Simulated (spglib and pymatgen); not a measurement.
Space group P2₁/c (No. 14); a = 7.743 Å, b = 8.165 Å, c = 13.610 Å, α = 90.00°, β = 124.46°, γ = 90.00°

```json
[
 {"atom": "K", "site": "2d", "symmetry": "-1", "x": "0.5000", "y": "0.0000", "z": "0.5000"},
 {"atom": "Cs", "site": "4e", "symmetry": "1", "x": "0.2693", "y": "0.4348", "z": "0.2503"},
 {"atom": "Co", "site": "2a", "symmetry": "-1", "x": "0.0000", "y": "0.0000", "z": "0.0000"},
 {"atom": "C", "site": "4e", "symmetry": "1", "x": "0.2299", "y": "0.1235", "z": "0.0302"},
 {"atom": "C", "site": "4e", "symmetry": "1", "x": "0.0927", "y": "0.0208", "z": "0.1600"},
 {"atom": "C", "site": "4e", "symmetry": "1", "x": "0.1586", "y": "0.8072", "z": "0.0379"},
 {"atom": "N", "site": "4e", "symmetry": "1", "x": "0.3758", "y": "0.1996", "z": "0.0506"},
 {"atom": "N", "site": "4e", "symmetry": "1", "x": "0.2590", "y": "0.6870", "z": "0.0625"},
 {"atom": "N", "site": "4e", "symmetry": "1", "x": "0.1494", "y": "0.0365", "z": "0.2600"}
]
```

Question: List the strongest reflections for neutron radiation (λ = 1.5401 Å).

Answer: Simulated powder pattern, neutron, λ = 1.5401 Å (kinematic, ideal powder, no thermal factors, coherent scattering alone; the 30 strongest lines at most, above 1 %, up to 2θ = 90°):

```tsv
2θ (°)	I/Imax (%)	hkl
13.40	42	(011)
15.76	55	(-1 1 1)
15.78	28	(002)
24.63	19	(-1 2 1)
25.43	52	(-2 1 2)
25.88	23	(120)
25.90	24	(-1 2 2)
26.39	55	(102)
26.47	46	(-1 0 4)
26.64	27	(-2 1 1)
26.69	36	(-2 1 3)
26.98	100	(022)
27.92	28	(200)
28.02	24	(-2 0 4)
28.67	24	(-1 1 4)
29.36	28	(121)
29.40	25	(-1 2 3)
31.82	48	(-2 2 2)
31.86	31	(004)
34.51	22	(-1 2 4)
35.02	22	(211)
35.83	28	(130)
41.34	21	(-3 2 3)
45.93	19	(-1 4 1)
56.49	21	(241)
63.19	20	(-5 1 3)+(152)
70.97	20	(028)
86.67	21	(0 0 10)+(138)
87.19	21	(-2 7 2)
88.74	22	(-5 5 7)+(-7 0 6)
```

The structure is the DFT-relaxed one (GGA, GGA+U or r2SCAN) of Materials Project entry mp-505662. Worked out with spglib and pymatgen to 0.01 Å.
